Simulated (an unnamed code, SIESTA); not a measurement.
**Code comparison for Mg₆SiSn (P1, 8 atoms in the cell)**

Self-consistent single point.

```
Mg6SiSn
1.0
    5.15408     0.00000     0.00000
    0.00000     3.04183     5.50555
    0.00000    -3.04183     5.50555
Mg Si Sn
6 1 1
Direct
  0.99991   0.82901   0.35208
  0.99323   0.35212   0.83565
  0.99813   0.33326   0.33370
  0.50129   0.66755   0.16393
  0.50235   0.16543   0.66351
  0.50159   0.17156   0.17050
  0.49761   0.63849   0.64291
  0.00590   0.84259   0.83773
```

Shared settings, as the unnamed code writes them: kpoints.mp_grid.grid = 3 3 3; magnetization.spin_orbit = true; scf.occupations.method = gaussian; scf.occupations.width = 0.1 eV. Potentials and cutoffs stand in the table.

```json
[
 {"code": "unnamed code", "model": "PBEsol with spin-orbit coupling, PAW files made with PBE", "pressure (GPa)": "-1.16", "largest force (eV/Å)": "0.205", "cutoff": "default"},
 {"code": "SIESTA", "model": "GGA PBEsol with spin-orbit coupling, numerical atomic orbitals DZP, PseudoDojo PBEsol fully relativistic norm-conserving potentials (rewritten from UPF to PSML)", "pressure (GPa)": "–", "largest force (eV/Å)": "0.412", "cutoff": "grid 400 Ry"}
]
```

Size of the force on each atom (eV/Å): Sizes of forces hide their directions.

```json
[
 {"code": "unnamed code", "Mg1": "0.205", "Mg2": "0.176", "Mg3": "0.088", "Mg4": "0.060", "Mg5": "0.053", "Mg6": "0.124", "Si7": "0.153", "Sn8": "0.082"},
 {"code": "SIESTA", "Mg1": "0.291", "Mg2": "0.294", "Mg3": "0.108", "Mg4": "0.051", "Mg5": "0.126", "Mg6": "0.220", "Si7": "0.412", "Sn8": "0.111"}
]
```

A dash marks a value that a program does not give, or that is left out as unsure.

The spread over the programs that give each value: largest force within 0.207 eV/Å.

SIESTA uses small atom-centred bases, whose incompleteness enters pressures, forces and empty levels differently from a plane-wave cutoff.

The shared mesh is coarse (it stands for a supercell whose shortest vector is 15 Å), so the values are not converged in it.

The starting cell comes from a database of computed structures (which also holds hypothetical and non-ambient phases and stackings), without a prior relaxation at this level. Its atoms were displaced at random from the sites of space group no. 38.

Keys are those of the unnamed code.
